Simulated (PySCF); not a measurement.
Gas-phase reaction: Ga2H6 + H2 + 2 GaCl2 = 4 GaH2Cl

Method: PySCF energies plus ideal-gas RRHO corrections (1 bar). † marks an energy on the PBE0/def2-TZVP geometry and frequencies; other levels use their own. 6-31G* has spherical d functions here. Open shells (unrestricted): GaCl2 (multiplicity 2); the rest are closed-shell singlets. B3LYP is the form with VWN-RPA correlation. Ga: all electrons, no relativistic terms. Ga2H6, GaCl2, GaH2Cl: computed as isolated molecules; such fragments, hydroxides, amides, oligomers or adducts are transient or little studied in the gas.

```
level             ΔH°(298 K), kJ
----------------  --------------
B3LYP/def2-TZVP†            -130
HF/6-31G*                   -152
PBE/def2-TZVP†              -106
PBE0/def2-QZVP†                …
PBE0/def2-SVP†                 …
```

Problem. Fill in the missing entries.

Solution. 
- PBE0/def2-QZVP†, ΔH°(298 K), kJ: -125
- PBE0/def2-SVP†, ΔH°(298 K), kJ: -131
